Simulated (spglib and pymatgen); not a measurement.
# Pr(CoGe)$_{2}$ structure problem

The cell below is in an arbitrary setting: basis, origin, orientation and order of atoms are not standard.

```
Pr(CoGe)2
1.0
    4.00306     0.00000   -10.32230
    0.00000     4.00306     0.00000
    2.00153    -2.00153     5.16115
Co Ge Pr
4 4 2
Direct
  0.43203   0.00695   0.74155
  0.93203   0.50695   0.74155
  0.68203   0.75695   0.24155
  0.18203   0.25695   0.24155
  0.98986   0.94911   0.62588
  0.62419   0.31478   0.35722
  0.12419   0.81478   0.35722
  0.48986   0.44911   0.62588
  0.80703   0.13195   0.99155
  0.30703   0.63195   0.99155
```

**Question.** Reduce this cell to its standard setting and name the space group.

**Answer.** Tetragonal, point group 4/mmm, Pearson symbol tI10; the primitive cell holds 5 atoms. Sites, in one of the equivalent choices of origin:

Space group I4/mmm (No. 139); a = b = 4.003 Å, c = 10.322 Å, α = β = γ = 90.00°

```json
[
 {"atom": "Pr", "site": "2a", "symmetry": "4/mmm", "x": "0.0000", "y": "0.0000", "z": "0.0000"},
 {"atom": "Co", "site": "4d", "symmetry": "-4m2", "x": "0.0000", "y": "0.5000", "z": "0.2500"},
 {"atom": "Ge", "site": "4e", "symmetry": "4mm", "x": "0.0000", "y": "0.0000", "z": "0.3657"}
]
```

Structure: Materials Project mp-4810, relaxed with DFT. Analysis: spglib and pymatgen, 0.01 Å.
